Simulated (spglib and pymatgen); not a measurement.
## HoAl4Ni in Cmcm

Space group Cmcm (No. 63); a = 4.038 Å, b = 15.275 Å, c = 6.549 Å, α = β = γ = 90.00°

```tsv
atom	site	symmetry	x	y	z
Ho	4c	m2m	0.0000	0.1182	0.2500
Al	4b	2/m..	0.0000	0.5000	0.0000
Al	4c	m2m	0.0000	0.0764	0.7500
Al	8f	m..	0.0000	0.3111	0.0530
Ni	4c	m2m	0.0000	0.2264	0.7500
```

The cell is strained by -3 % along [010]; perpendicular directions and fractional coordinates are kept.

Q: Which space group has the crystal after this change?

A: Orthorhombic, point group mmm (order 8, from 8), Pearson symbol oS24. Sites in one of the equivalent settings:

Space group Cmcm (No. 63); a = 4.0377 Å, b = 14.8170 Å, c = 6.5488 Å, α = 90.00°, β = 90.00°, γ = 90.00°

| atom | site | symmetry | x | y | z |
|---|---|---|---|---|---|
| Ho | 4c | m2m | 0.0000 | 0.1182 | 0.2500 |
| Al | 4b | 2/m.. | 0.0000 | 0.5000 | 0.0000 |
| Al | 4c | m2m | 0.0000 | 0.0764 | 0.7500 |
| Al | 8f | m.. | 0.0000 | 0.3111 | 0.0530 |
| Ni | 4c | m2m | 0.0000 | 0.2264 | 0.7500 |

Coordinates from mp-16504 of the Materials Project (computed, not measured). Analysis: spglib and pymatgen, 0.01 Å.
